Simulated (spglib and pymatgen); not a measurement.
**ZnH$_{2}$(SeO$_{4}$)$_{2}$ structure problem**

Given:

```yaml
crystal:
  lattice:
    - [5.16590, 0.00000, 0.00000]
    - [0.00000, 8.78213, 0.00000]
    - [-4.17251, 0.00000, 7.45284]
  atoms:
    - { symbol: Zn, position: [0.00000, 0.00000, 0.00000] }
    - { symbol: Zn, position: [0.00000, 0.50000, 0.50000] }
    - { symbol: H, position: [0.57571, 0.99065, 0.35340] }
    - { symbol: H, position: [0.42429, 0.00935, 0.64660] }
    - { symbol: H, position: [0.42429, 0.49065, 0.14660] }
    - { symbol: H, position: [0.57571, 0.50935, 0.85340] }
    - { symbol: Se, position: [0.33260, 0.81624, 0.78777] }
    - { symbol: Se, position: [0.66740, 0.18376, 0.21223] }
    - { symbol: Se, position: [0.66740, 0.31624, 0.71223] }
    - { symbol: Se, position: [0.33260, 0.68376, 0.28777] }
    - { symbol: O, position: [0.69579, 0.08796, 0.39980] }
    - { symbol: O, position: [0.30421, 0.91204, 0.60020] }
    - { symbol: O, position: [0.30421, 0.58796, 0.10020] }
    - { symbol: O, position: [0.69579, 0.41204, 0.89980] }
    - { symbol: O, position: [0.34345, 0.35567, 0.53345] }
    - { symbol: O, position: [0.65655, 0.64433, 0.46655] }
    - { symbol: O, position: [0.65655, 0.85567, 0.96655] }
    - { symbol: O, position: [0.34345, 0.14433, 0.03345] }
    - { symbol: O, position: [0.95644, 0.36329, 0.68893] }
    - { symbol: O, position: [0.04356, 0.63671, 0.31107] }
    - { symbol: O, position: [0.04356, 0.86329, 0.81107] }
    - { symbol: O, position: [0.95644, 0.13671, 0.18893] }
    - { symbol: O, position: [0.68338, 0.13357, 0.77106] }
    - { symbol: O, position: [0.31662, 0.86643, 0.22894] }
    - { symbol: O, position: [0.31662, 0.63357, 0.72894] }
    - { symbol: O, position: [0.68338, 0.36643, 0.27106] }
```

Task: Find the space group, the conventional cell and the occupied Wyckoff positions.

Result: Monoclinic, point group 2/m, Pearson symbol mP26; the primitive cell holds 26 atoms. Sites, in one of the equivalent choices of origin:

Space group P2₁/c (No. 14); a = 5.1659 Å, b = 8.7821 Å, c = 8.5414 Å, α = 90.00°, β = 119.24°, γ = 90.00°

```json
[
 {"atom": "Zn", "site": "2a", "symmetry": "-1", "x": "0.0000", "y": "0.0000", "z": "0.0000"},
 {"atom": "H", "site": "4e", "symmetry": "1", "x": "0.4243", "y": "0.4907", "z": "0.1466"},
 {"atom": "Se", "site": "4e", "symmetry": "1", "x": "0.6674", "y": "0.1838", "z": "0.2122"},
 {"atom": "O", "site": "4e", "symmetry": "1", "x": "0.3042", "y": "0.5880", "z": "0.1002"},
 {"atom": "O", "site": "4e", "symmetry": "1", "x": "0.3435", "y": "0.1443", "z": "0.0334"},
 {"atom": "O", "site": "4e", "symmetry": "1", "x": "0.0436", "y": "0.6367", "z": "0.3111"},
 {"atom": "O", "site": "4e", "symmetry": "1", "x": "0.6834", "y": "0.3664", "z": "0.2711"}
]
```

Structure: Materials Project mp-24547, relaxed with DFT. By spglib and pymatgen, symprec 0.01 Å.
